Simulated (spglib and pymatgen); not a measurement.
**Tb$_{6}$CoBr$_{10}$: one structure**

Space group P-1 (No. 2); a = 7.300 Å, b = 8.977 Å, c = 9.159 Å, α = 108.24°, β = 97.19°, γ = 105.38°

```
atom  site  symmetry       x       y       z
----  ----  --------  ------  ------  ------
Tb      2i         1  0.0305  0.7145  0.4126
Tb      2i         1  0.1235  0.0466  0.2536
Tb      2i         1  0.3605  0.1356  0.6790
Co      1b        -1  0.0000  0.0000  0.5000
Br      2i         1  0.5491  0.1834  0.4148
Br      2i         1  0.0868  0.3727  0.3246
Br      2i         1  0.2574  0.0867  0.9609
Br      2i         1  0.6464  0.5399  0.2257
Br      2i         1  0.2102  0.7390  0.1491
```

### Question
List the strongest reflections for neutron radiation (λ = 1.5401 Å).

### Answer
Simulated powder pattern, neutron, λ = 1.5401 Å (kinematic, ideal powder, no thermal factors, coherent scattering alone; the 30 strongest lines at most, above 1 %, up to 2θ = 90°):

| 2θ (°) | I/Imax (%) | hkl |
|---|---|---|
| 10.43 | 18 | (001) |
| 10.95 | 17 | (010) |
| 30.24 | 100 | (201) |
| 30.74 | 99 | (1 1 -3) |
| 31.53 | 92 | (1 -3 0) |
| 43.30 | 47 | (3 1 -2) |
| 43.38 | 44 | (3 -3 1) |
| 44.02 | 50 | (1 -1 4) |
| 44.50 | 45 | (-2 2 3)+(2 1 -4) |
| 44.72 | 48 | (0 -4 3)+(221) |
| 45.11 | 48 | (131) |
| 53.70 | 26 | (-4 2 2) |
| 54.51 | 31 | (2 -4 4) |
| 55.37 | 32 | (2 4 -2) |
| 55.79 | 32 | (024) |
| 62.90 | 22 | (402) |
| 64.03 | 24 | (2 2 -6) |
| 65.82 | 21 | (2 -6 0) |
| 71.11 | 16 | (5 1 -1) |
| 71.91 | 17 | (4 2 -5)+(-1 4 4) |
| 72.16 | 19 | (3 -1 5) |
| 72.96 | 37 | (0 -2 7)+(-3 1 6) |
| 73.28 | 19 | (1 5 -6) |
| 73.33 | 20 | (332)+(314) |
| 74.56 | 18 | (1 -7 3) |
| 75.38 | 19 | (061) |
| 81.18 | 16 | (1 -5 7) |
| 82.01 | 17 | (225) |
| 82.08 | 16 | (-1 1 7) |
| 83.49 | 16 | (1 7 -2) |

Structure: Materials Project mp-1188309, relaxed with DFT. Worked out with spglib and pymatgen to 0.01 Å.
